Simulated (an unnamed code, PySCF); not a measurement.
Reaction (SMILES): [CH3][Ge]([CH3])([CH3])[I] [iodo(trimethyl)germane] + 4 [H][H] (H2) -> 3 C (CH4) + [GeH4] (GeH4) + I (HI)
Structures are relaxed separately at B3LYP-D3(BJ)/def2-TZVP in the unnamed code. Frequencies are from the unnamed code or PySCF.

Wanted: energy of full hydrogenation (enthalpy at 298 K, with B3LYP-D3(BJ) rigid-rotor harmonic-oscillator terms), in kcal/mol. Correlated levels leave the core frozen unless marked. Spin-orbit coupling is left out. Frozen are the shells of the preceding noble gas and the d and f shells that filled before the atom's block. Past Kr the def2 sets carry scalar-relativistic core potentials. STO-3G rows are all-electron and non-relativistic. CBS(X,Y): correlation extrapolated as X^-3; Hartree-Fock from the larger set. [CCSD(T)-MP2]/basis is that difference in the basis named.

```csv
level,program,energy of full hydrogenation (kcal/mol)
PBE-D3(BJ)/def2-TZVPD,unnamed code + dftd3,2.4
LC-wPBE-D3(BJ)/def2-TZVPD,unnamed code + dftd3,0.1
PBE-QIDH/def2-TZVPD,unnamed code,2.0
"MP2/CBS(def2-TZVPPD,def2-QZVPPD)",unnamed code,9.2
CCSD(T)/STO-3G,unnamed code,11.0
"RI-MP2/CBS(def2-TZVPPD,def2-QZVPPD)+[CCSD(T)-MP2]/def2-TZVPPD",unnamed code,2.7
"CCSD(T)/CBS(def2-TZVPPD,def2-QZVPPD)",unnamed code,3.0
```
